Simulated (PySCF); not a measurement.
One ligand Y is varied and pulled off as a radical: Cd(F)1–Y. Gas-phase values, no solvent. One relaxed conformer stands for each flexible species; it need not be the lowest. Multiplicities are imposed; where one is given, others were not computed. Strings in code marks are SMILES.

The HOMO–LUMO gap from two functionals at the same geometries (BP86-D3(BJ)/def2-SVP), both in PySCF: PBE-D3(BJ)/def2-TZVP and TPSSh-D3(BJ)/def2-TZVP. 

```json
[
 {"species": "Y = Cl ([Cd(F)(Cl)])", "PBE-D3(BJ)/def2-TZVP (eV)": "4.38"},
 {"species": "Y = F", "PBE-D3(BJ)/def2-TZVP (eV)": "4.74"},
 {"species": "Y = Br ([Cd(F)(Br)])", "PBE-D3(BJ)/def2-TZVP (eV)": "4.06"},
 {"species": "Y = OH", "PBE-D3(BJ)/def2-TZVP (eV)": "3.94"},
 {"species": "Y = NH2", "PBE-D3(BJ)/def2-TZVP (eV)": "3.93"},
 {"species": "Y = CH3 ([Cd(F)(CH3)])", "PBE-D3(BJ)/def2-TZVP (eV)": "5.65"},
 {"species": "Y = OCH3", "PBE-D3(BJ)/def2-TZVP (eV)": "3.20"},
 {"species": "Y = N(CH3)2", "PBE-D3(BJ)/def2-TZVP (eV)": "2.64"}
]
```

**Question.** What does TPSSh-D3(BJ)/def2-TZVP give for each?

**Answer.** 
- Y = Cl ([Cd(F)(Cl)]): 5.56
- Y = F: 6.15
- Y = Br ([Cd(F)(Br)]): 5.16
- Y = OH: 5.20
- Y = NH2: 5.01
- Y = CH3 ([Cd(F)(CH3)]): 6.56
- Y = OCH3: 4.43
- Y = N(CH3)2: 3.70
Over these rows, drawn at random from the members with no instability flagged (it was tested for open shells, ions and some series alone), PBE minus TPSSh-D3(BJ): mean -1.16 eV, from -1.41 eV to -0.92 eV.
